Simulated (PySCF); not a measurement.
Calculation: TPSSh-D3(BJ)/def2-TZVP // B3LYP-D3(BJ)/def2-TZVP run with PySCF 2.14.0. All species are isolated molecules in the gas phase. One relaxed conformer stands for a flexible species; it need not be the lowest. Excitations are Tamm–Dancoff values on a coarser integration grid. The basis has no diffuse functions, so Rydberg states are missing or too high.

Reference species (SMILES): `C(Br)=C` (neutral, multiplicity 1).

S1 oscillator strength: 0.000
brightest of the four lowest singlets (TDA): 6.49 eV
HOMO–LUMO gap: 6.03 eV
HOMO: -6.82 eV

After one change: the S1 oscillator strength hardly moves; the brightest of the four lowest singlets (TDA) goes up by 0.26 eV; the HOMO–LUMO gap falls by 1.70 eV; the HOMO rises by 0.13 eV.

Task: What was changed between the two runs? The new species is one of these.
(A) `C=CC=O` (C–C–C–O torsion 180°)
(B) `C=CC1CC1` (C–C–C–C torsion 145°)
(C) `C=CCl`
(D) `C=[CH][GeH3]`

Result: A, `C=CC=O` (C–C–C–O torsion 180°)
